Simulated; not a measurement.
System: sum formula HBOF (charge 0, doublet). It need not be the lowest isomer of its formula. 
Coordinates optimised at B3LYP-D3(BJ)/def2-TZVP:
SMILES: O[B]F
```xyz
4

B     -0.2891     0.2478     0.3691
F     -0.9234    -0.5499    -0.4789
O      1.0299     0.4649     0.3508
H      1.5174    -0.0097    -0.3418
```
Charge 0, spin multiplicity 2.

Computed values are from the program. Valence correlation only, unless marked. UHF or UKS for open shells. Spin-orbit coupling is left out. No relativistic terms. Basis-set limits of correlation are two-point, X^-3; Hartree-Fock from the larger set (for Q and 5 zeta extrapolated as (X+1)exp(-9√X)).

Problem. What is the total energy at CCSD(T)/CBS(cc-pVQZ,cc-pV5Z)?

Solution. -200.3888 Eh.

Problem. What is the atomisation energy De at CCSD(T)/CBS(cc-pVQZ,cc-pV5Z)?

Solution. 1605.3 kJ/mol.

Problem. What is the T1 diagnostic at CCSD/cc-pV5Z?

Solution. 0.014.

Problem. What is the dipole moment at CCSD(T)/aug-cc-pVDZ?

Solution. 1.59 D.
